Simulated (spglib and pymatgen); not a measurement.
**YbCuSb2 in P4/nmm**

Space group P4/nmm, origin choice 1 (No. 129); a = 4.3968 Å, b = 4.3968 Å, c = 9.6937 Å, α = 90.00°, β = 90.00°, γ = 90.00°

| atom | site | symmetry | x | y | z |
|---|---|---|---|---|---|
| Yb | 2c | 4mm | 0.5000 | 0.0000 | 0.2624 |
| Cu | 2b | -4m2 | 0.5000 | 0.5000 | 0.5000 |
| Sb | 2a | -4m2 | 0.0000 | 0.0000 | 0.0000 |
| Sb | 2c | 4mm | 0.0000 | 0.5000 | 0.3467 |

**Question.** Decompose the zone-centre vibrations into irreducible representations and say which are IR or Raman active.

**Answer.** Point group 4/mmm, 8 atoms in the primitive cell, 24 modes. Γ = 2A1g + 2B1g + 4Eg + 4A2u + 4Eu. Acoustic: A2u + Eu. IR active: 3A2u + 3Eu. Raman active: 2A1g + 2B1g + 4Eg. Silent: none. (Labels as in phonopy's character tables, standard setting.)

Coordinates from mp-1078982 of the Materials Project (computed, not measured). (spglib and pymatgen; tolerance 0.01 Å.)
